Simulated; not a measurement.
# Gaps and decay in BP/AlN stacks, part 2 of 3

Wanted: band edges and complex bands along the stacking of BP/AlN. The crystals are BP zinc blende(111) and AlN zinc blende(111), on a common net of side 3.217 Å (+0.0 % and +3.4 % against typed lattice constants near PBE's). Layer spacings come from each crystal relaxed along the normal on that net, and the joins take the mean spacing. The stacks are then relaxed. The first steps treat the bulk crystals alone. r2SCAN has lattice constants of its own, so the true strain differs.

r2SCAN DFT, plane waves, PAW files (the session's first sound run).

So far, gap on the k-mesh (eV): step 3 (the bulk crystal and its band edges, strain -0.0001, crystal BP zinc blende(111)) 1.45; step 5 (band edges, strain 0.034, crystal AlN zinc blende(111)) 3.59.

## Step 8: Minibands and complex bands along the stacking, atomic layers of each crystal 2×8, gap between the searched band edges 1.31437 eV

This step: r2SCAN DFT, plane waves, PAW files; complex bands by layer matching along the plane's normal.

The whole cell is now the period, so open channels are minibands and Im kz is the decay through the stack.

The input, input.yaml:

```yaml
crystal:
  lattice:
    - [3.217, 0.0, 0.0]
    - [-1.6085, 2.786003724, 0.0]
    - [-1.6085, 0.928667908, 12.5750530924]
  atoms:
    - { symbol: P, position: [0.0073530913, -0.0073530913, 0.0220593092] }
    - { symbol: B, position: [0.3598650631, 0.6401349369, 0.0795952622] }
    - { symbol: "N", position: [0.4019184417, 0.5980815583, 0.205755652] }
    - { symbol: Al, position: [0.7496889687, 0.2503110313, 0.2490676861] }
    - { symbol: "N", position: [0.7997128151, 0.2002871849, 0.3991390573] }
    - { symbol: Al, position: [0.1481784117, -0.1481784117, 0.4445357616] }
    - { symbol: "N", position: [0.1981834319, -0.1981834319, 0.5945503793] }
    - { symbol: Al, position: [0.5466297874, 0.4533702126, 0.6398890887] }
    - { symbol: "N", position: [0.5966386649, 0.4033613351, 0.7899149079] }
    - { symbol: Al, position: [0.9450308526, 0.0549691474, 0.835091481] }
kpoints:
  mp_grid: { grid: [12, 12, 2] }
scf:
  occupations: { method: fixed }
  max_iter: 120
hamiltonian:
  xc: r2scan
output:
  eigenvalues: true
  transmission:
    leads: [[0, 0]]
    kpoints: [[0.0, 0.0], [0.0, -0.5]]
    e_range: [-1.5, 2.81]
    de: 0.06
```

Started as:

```
$ dft run input.yaml --threads 4 --pin off --max-ram 8192MiB --backend cpu --events-out ev --progress --plain --runs-dir out
```

The job ended after 18 s (4 threads of Arm Neoverse V2, shared host; peak memory 0.74 GiB).

Numbers from this step:

```yaml
decay_constant_at_the_filling_level_zone_centre: 0.2278 Å⁻¹
decay_constant_at_the_filling_level_slowest_listed_point: 0.2278 Å⁻¹
```

Lower lead, k parallel (0, 0); values up to 1.433 1/Å, a degenerate pair printed once or twice; energies at which all values exceed this have no row. Table of Im kz of the slowest decaying states by energy, zero at the highest filled level on the SCF mesh:

```
energy (eV)  decay 1 (Å⁻¹)  decay 2 (Å⁻¹)  decay 3 (Å⁻¹)  decay 4 (Å⁻¹)
     -1.380          0.163          0.796           1.35           1.35
     -1.200          0.184          0.796           1.34              -
     -1.020          0.201          0.792           1.33              -
     -0.780          0.218          0.779           1.32           1.42
     -0.600          0.227          0.762           1.31           1.31
     -0.420          0.234          0.737           1.30           1.38
     -0.180          0.240          0.672           1.28           1.36
      0.000          0.105          0.106          0.241           1.27
      0.180          0.241          0.671           1.26           1.33
      0.420          0.236          0.736           1.24           1.31
      0.600          0.230          0.761           1.23           1.29
      0.780          0.222          0.778           1.22           1.27
      1.020          0.205          0.794           1.20           1.25
      1.200          0.187          0.801           1.19           1.19
      1.380          0.163          0.806           1.17           1.21
      1.620          0.115          0.810           1.15           1.19
      1.800         0.0333          0.811           1.14           1.17
      1.980          0.810           1.12           1.15              -
      2.220          0.807           1.10           1.12              -
      2.400          0.804           1.09           1.09           1.10
      2.580          0.799           1.07           1.07           1.07
```

Lower lead, k parallel (0, -0.5); values up to 1.433 1/Å, a degenerate pair printed once or twice; energies at which all values exceed this have no row. Im kz of the slowest decaying states against energy, zero at the highest filled level on the SCF mesh:

```
energy (eV)  decay 1 (Å⁻¹)  decay 2 (Å⁻¹)  decay 3 (Å⁻¹)  decay 4 (Å⁻¹)
     -1.380          0.304          0.338          0.461           1.00
     -1.200          0.322          0.338          0.495          0.985
     -1.020          0.337          0.338          0.521          0.966
     -0.780          0.332          0.355          0.549          0.939
     -0.600          0.328          0.365          0.566          0.919
     -0.420          0.321          0.374          0.580          0.898
     -0.180          0.310          0.384          0.596          0.870
      0.000          0.299          0.389          0.605          0.848
      0.180          0.285          0.394          0.613          0.826
      0.420          0.263          0.398          0.622          0.796
      0.600          0.242          0.400          0.627          0.773
      0.780          0.215          0.402          0.631          0.749
      1.020          0.166          0.402          0.635          0.716
      1.200          0.106          0.402          0.637          0.691
      1.380          0.401          0.638          0.665              -
      1.620          0.398          0.629          0.638              -
      1.800         0.0203          0.395          0.600          0.637
      1.980          0.391          0.569          0.635              -
      2.220          0.384          0.524          0.632              -
      2.400          0.376          0.485          0.629              -
      2.580         0.0708          0.366          0.437          0.626
```

At +0.66 eV, the grid energy nearest the filling level (the middle of the gap on the SCF mesh), the slowest state at the listed wavevectors decays with κ = 0.228 Å⁻¹, its amplitude falling by e over 4.4 Å.

## Step 9: Relaxation, stack BP 6 / AlN 6, atomic layers of each crystal 6×6

This step: r2SCAN DFT, plane waves, PAW files.

System of this step: BP (6) / AlN (6). The cell holds 12 atoms: 3 P, 3 B, 3 N and 3 Al. Its edges and angles: a = 3.217 Å, b = 3.217 Å, c = 15.321 Å, α = 90.0°, β = 90.0°, γ = 120.0°. Regions: 0: BP, 6 atoms (3 P and 3 B); 1: AlN, 6 atoms (3 N and 3 Al). The structure's axis is c.

The input, input.yaml:

```yaml
crystal:
  lattice:
    - [3.217, 0.0, 0.0]
    - [-1.6085, 2.786003724, 0.0]
    - [0.0, 0.0, 15.321258481]
  atoms:
    - { symbol: P, position: [0.0, 0.0, 0.0] }
    - { symbol: B, position: [0.3333333333, 0.6666666667, 0.0426135489] }
    - { symbol: P, position: [0.3333333333, 0.6666666667, 0.1708582786] }
    - { symbol: B, position: [0.6666666667, 0.3333333333, 0.2134718275] }
    - { symbol: P, position: [0.6666666667, 0.3333333333, 0.3417165571] }
    - { symbol: B, position: [0.0, 0.0, 0.3843301061] }
    - { symbol: "N", position: [0.0, 0.0, 0.5103760631] }
    - { symbol: Al, position: [0.3333333333, 0.6666666667, 0.5490039334] }
    - { symbol: "N", position: [0.3333333333, 0.6666666667, 0.6728511179] }
    - { symbol: Al, position: [0.6666666667, 0.3333333333, 0.7114789882] }
    - { symbol: "N", position: [0.6666666667, 0.3333333333, 0.8353261727] }
    - { symbol: Al, position: [0.0, 0.0, 0.8739540429] }
kpoints:
  mp_grid: { grid: [12, 12, 2] }
scf:
  occupations: { method: fixed }
  max_iter: 120
hamiltonian:
  xc: r2scan
output:
  eigenvalues: false
  forces: true
relax:
  f_tol: 0.02
  max_steps: 40
```

It took 49 s on 4 threads; peak memory 0.73 GiB; 3.2 min of CPU time.

The steps of the relaxation:

```
step  energy less that of the first step (eV)  largest force component (eV/Å)
   1                                   0.0000                          9.2259
   2                                  -1.9696                          1.9662
   3                                  -2.1275                          0.5100
   4                                  -2.1357                          0.1160
   5                                  -2.1356                          0.1427
   6                                  -2.1357                          0.1150
   7                                  -2.1355                          0.1441
   8                                  -2.1365                          0.0254
   9                                  -2.1365                          0.0017
```

Relaxation steps 5, 7 were tried and not accepted.

Forces are held to the 6 operations that the run works with; a distortion that breaks them can't arise in this run.

The atoms that moved most (Å):

```
atom     dx     dy      dz  length
Al12  0.000  0.000  -0.226   0.226
  B6  0.000  0.000   0.211   0.211
 N11  0.000  0.000  -0.207   0.207
  P1  0.000  0.000   0.203   0.203
  B2  0.000  0.000   0.197   0.197
Al10  0.000  0.000  -0.197   0.197
  P3  0.000  0.000   0.181   0.181
  N9  0.000  0.000  -0.181   0.181
```

The relaxed structure:

```cif
data_structure
_symmetry_space_group_name_H-M 'P 1'
_symmetry_Int_Tables_number 1
_cell_length_a 3.2170
_cell_length_b 3.2170
_cell_length_c 15.3213
_cell_angle_alpha 90.000
_cell_angle_beta 90.000
_cell_angle_gamma 120.000
_cell_volume 137.32
loop_
_atom_site_label
_atom_site_type_symbol
_atom_site_fract_x
_atom_site_fract_y
_atom_site_fract_z
_atom_site_occupancy
P1 P 0.00000 0.00000 0.01327 1
B2 B 0.33333 0.66667 0.05549 1
P3 P 0.33333 0.66667 0.18267 1
B4 B 0.66667 0.33333 0.22449 1
P5 P 0.66667 0.33333 0.35147 1
B6 B 0.00000 0.00000 0.39810 1
N7 N 0.00000 0.00000 0.50188 1
Al8 Al 0.33333 0.66667 0.53791 1
N9 N 0.33333 0.66667 0.66104 1
Al10 Al 0.66667 0.33333 0.69865 1
N11 N 0.66667 0.33333 0.82180 1
Al12 Al 0.00000 0.00000 0.85920 1
```

This step gave:

| Property | Result |
| --- | --- |
| free energy | -5534.3924 eV |
| Fermi energy | 9.016 eV |

The largest force component on a free atom ends at 0.0017 eV/Å.

## Step 10: Band edges of the superlattice, atomic layers of each crystal 6×6

Another period, with its own band edges.

The input, input.yaml:

```yaml
crystal:
  lattice:
    - [3.217, 0.0, 0.0]
    - [-1.6085, 2.786003724, 0.0]
    - [0.0, 0.0, 15.321258481]
  atoms:
    - { symbol: P, position: [0.0, 0.0, 0.0132701052] }
    - { symbol: B, position: [0.3333333333, 0.6666666667, 0.0554864927] }
    - { symbol: P, position: [0.3333333333, 0.6666666667, 0.182674557] }
    - { symbol: B, position: [0.6666666667, 0.3333333333, 0.2244896414] }
    - { symbol: P, position: [0.6666666667, 0.3333333333, 0.3514743365] }
    - { symbol: B, position: [0.0, 0.0, 0.3981041032] }
    - { symbol: "N", position: [0.0, 0.0, 0.5018781662] }
    - { symbol: Al, position: [0.3333333333, 0.6666666667, 0.5379131534] }
    - { symbol: "N", position: [0.3333333333, 0.6666666667, 0.6610389659] }
    - { symbol: Al, position: [0.6666666667, 0.3333333333, 0.6986490949] }
    - { symbol: "N", position: [0.6666666667, 0.3333333333, 0.8218009503] }
    - { symbol: Al, position: [0.0, 0.0, 0.8592010697] }
kpoints:
  mp_grid: { grid: [12, 12, 2] }
  band_path: { path: [VBM, CBM], npoints: 24 }
scf:
  occupations: { method: fixed }
  max_iter: 120
hamiltonian:
  xc: r2scan
output:
  eigenvalues: true
  write_potential: true
  write_density: true
  volumetric_format: npy
```

The job ended after 28 s (4 threads; peak memory 0.73 GiB; 1.8 min of CPU time).

Numbers from this step:

| Item | Value |
| --- | --- |
| Fermi energy | 9.015 eV |
| gap on the k-mesh | 1.275 eV |
| gap on path | 1.275 eV, by band count; negative where bands overlap |
| edge places on path | 0, 1.128 1/A along the path |

Electronic bands along the path, in eV, zero at the Fermi level (highest filled level under fixed occupations); v1 is the highest filled band, c1 the lowest empty one:

```
  point     v4     v3     v2     v1    c1    c2    c3    c4
    VBM  -0.84  -0.84   0.00   0.00  1.86  2.99  3.81  4.06
halfway  -2.94  -2.05  -1.42  -1.07  2.29  2.94  3.50  3.74
    CBM  -3.67  -2.85  -2.13  -1.81  1.27  1.78  2.44  3.12
```

The searched edges give 1.27 eV, as on the mesh.

For the gap on the k-mesh, step 7 gave 1.31 eV; this run, with 12 atoms and atomic layers of each crystal 6×6, gives 1.27 eV.

## Step 11: Minibands and complex bands along the stacking, atomic layers of each crystal 6×6

This step: r2SCAN DFT, plane waves, PAW files; complex bands by layer matching along the plane's normal.

input.yaml: that of step 10 with these lines changed.

```diff
@@ -20,3 +20,2 @@
   mp_grid: { grid: [12, 12, 2] }
-  band_path: { path: [VBM, CBM], npoints: 24 }
 scf:
@@ -28,4 +27,6 @@
   eigenvalues: true
-  write_potential: true
-  write_density: true
-  volumetric_format: npy
+  transmission:
+    leads: [[0, 0]]
+    kpoints: [[0.0, 0.0], [0.0, -0.5]]
+    e_range: [-1.5, 2.77]
+    de: 0.06
```

Run time: 13 s. Hardware: 4 threads; peak memory 0.76 GiB; 50 s of CPU time.

This step gave:

| Item | Value |
| --- | --- |
| decay constant at the filling level, zone centre | 0.1879 Å⁻¹ |
| decay constant at the filling level, slowest listed point | 0.1879 Å⁻¹ |

Lower lead, k parallel (0, 0); values up to 1.176 1/Å, a degenerate pair printed once or twice; energies at which all values exceed this have no row. The Im kz of the slowest decaying states by energy, zero at the highest filled level on the SCF mesh:

```
energy (eV)  decay 1 (Å⁻¹)  decay 2 (Å⁻¹)  decay 3 (Å⁻¹)  decay 4 (Å⁻¹)
      -1.50         0.0989          0.490              -              -
      -1.32         0.0705          0.517              -              -
      -1.14          0.503              -              -              -
      -0.96          0.448              -              -              -
      -0.84         0.0546          0.205              -              -
      -0.66          0.109          0.461              -              -
      -0.48          0.137          0.489              -              -
      -0.30          0.156          0.487              -              -
      -0.12          0.170          0.445              -              -
       0.00         0.0523          0.176              -              -
       0.06          0.179          0.413              -              -
       0.18          0.183          0.490           1.18              -
       0.36          0.187          0.542           1.16              -
       0.54          0.189          0.572           1.15              -
       0.72          0.187          0.592           1.14              -
       0.90          0.182          0.606           1.12              -
       1.08          0.174          0.616           1.11              -
       1.20          0.167          0.621           1.10              -
       1.38          0.151          0.626           1.08              -
       1.56          0.126          0.628           1.06              -
       1.74         0.0854          0.628           1.05              -
       1.92          0.626           1.03              -              -
       2.10          0.622           1.01           1.16              -
       2.22         0.0402          0.619           1.00           1.15
       2.40         0.0704          0.612          0.981           1.12
       2.58         0.0634          0.603          0.962           1.09
       2.76          0.592          0.942           1.03           1.11
```

Lower lead, k parallel (0, -0.5); values up to 1.176 1/Å, a degenerate pair printed once or twice; energies at which all values exceed this have no row. Table of Im kz of the slowest decaying states by energy, zero at the highest filled level on the SCF mesh:

```
energy (eV)  decay 1 (Å⁻¹)  decay 2 (Å⁻¹)  decay 3 (Å⁻¹)  decay 4 (Å⁻¹)
     -1.380          0.248          0.332          0.385          0.957
     -1.200          0.267          0.331          0.418          0.934
     -1.020          0.282          0.329          0.444          0.910
     -0.780          0.296          0.326          0.470          0.878
     -0.600          0.301          0.327          0.486          0.852
     -0.420          0.298          0.331          0.500          0.826
     -0.180          0.289          0.338          0.514          0.790
      0.000          0.279          0.344          0.522          0.761
      0.180          0.266          0.348          0.529          0.731
      0.420          0.246          0.353          0.536          0.689
      0.600          0.226          0.355          0.540          0.654
      0.780          0.202          0.356          0.543          0.617
      1.020          0.156          0.357          0.545          0.562
      1.200         0.0919          0.356          0.514          0.546
      1.380          0.354          0.456          0.545              -
      1.620          0.143          0.324          0.356          0.543
      1.800          0.299          0.348          0.541              -
      1.980         0.0556          0.326          0.343          0.538
      2.220         0.0202          0.301          0.334          0.532
      2.400          0.250          0.325          0.527              -
      2.580          0.139          0.180          0.314          0.521
```

At the listed wavevectors the last open channel is at -0.90 eV and the next at +1.32 eV on the grid, wider than the gap, since narrow bands can fall between grid energies. At +0.66 eV, the grid energy nearest the filling level (the middle of the gap on the SCF mesh), the slowest state at the listed wavevectors decays with κ = 0.188 Å⁻¹, its amplitude falling by e over 5.3 Å.

(Part 2 of 3 ends here.)

[Logs are printed without paths, hosts, clocks, repeated set-up lines and the standing remarks that a program may print on its own settings, such as how far it seeks lower states.]

[Hosts, paths, dates, database ids (printed as entryN), source tags and the programs' standing remarks are cut or masked in the printed files.]
